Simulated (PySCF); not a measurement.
Gas-phase reaction: 3 SiH2Cl2 + 2 SiH + O2 ⇌ 2 SiCl3OH + c-Si3H6

Computed with PySCF (xtb for GFN2) and rigid-rotor harmonic-oscillator thermochemistry at 1 bar. † marks an energy on the PBE0/def2-TZVP geometry and frequencies; other levels use their own. MP2 freezes the core. 6-31G* has spherical d functions here. Open shells (unrestricted): SiH (multiplicity 2, electronic degeneracy 4), O2 (multiplicity 3); the rest are closed-shell singlets. GFN2 has no spin-polarisation term. Spin-orbit splitting is ignored; it lowers the true energy and changes the entropy of SiH. B3LYP is the form with VWN-RPA correlation. SiCl3OH, c-Si3H6: computed as isolated molecules; such fragments, hydroxides, amides, oligomers or adducts are transient or little studied in the gas. MP2 isn't extrapolated to the basis-set limit; its ΔH°(298 K) is -1125.8 kJ in def2-SVP and -1231.3 kJ in def2-TZVPP. The harmonic model lacks anharmonicity and excited electronic states, which grow with temperature; levels with a mode under 35 cm⁻¹ are left out. Internal rotation in SiCl3OH is treated as a harmonic vibration of one conformer, which makes the entropy rough.

```
level               ΔE electronic, kJ  ΔH°(298 K), kJ  ΔS°(298 K), J/K  ΔG°(1800 K), kJ
------------------  -----------------  --------------  ---------------  ---------------
B3LYP/6-31G*                    -1059           -1030             -455             -268
BLYP/def2-TZVP†                 -1068           -1037             -451             -284
GFN2-xTB                        -1130           -1100             -437             -367
HF/def2-TZVP†                    -957            -927             -451             -173
MP2/def2-SVP†                   -1157           -1126             -451             -372
PBE/def2-TZVP†                  -1178           -1147             -451             -393
ωB97M-V/def2-TZVP†              -1206           -1176             -451             -422
```
ΔH° is lowest at ωB97M-V/def2-TZVP† and highest at HF/def2-TZVP†. No reference value is set beside these.
